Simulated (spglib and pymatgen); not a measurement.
Li4MoO5: a form to analyse

Li$_{4}$MoO$_{5}$: tetragonal, a = 6.4581 Å, b = 6.4581 Å, c = 4.1996 Å, α = 90.00°, β = 90.00°, γ = 90.00°.

### Question
Compute d for (3 -1 0) and (-1 3 3) and their interplanar angle.

### Answer
d(3 -1 0) = 2.042 Å, d(-1 3 3) = 1.155 Å, angle between normals 109.8°; both lie in the zone [-3 -9 8].

### Question
Give the spacings of the planes (0 -1 3) and (102) and the angle between them.

### Answer
d(0 -1 3) = 1.368 Å, d(102) = 1.997 Å, angle between normals 21.7°; both lie in the zone [-2 3 1].

### Question
Give the spacings of the planes (-1 2 2) and (001) and the angle between them.

### Answer
d(-1 2 2) = 1.698 Å, d(001) = 4.200 Å, angle between normals 36.0°; both lie in the zone [210].

Coordinates from mp-675020 of the Materials Project (computed, not measured). Analysis: spglib and pymatgen, 0.01 Å.
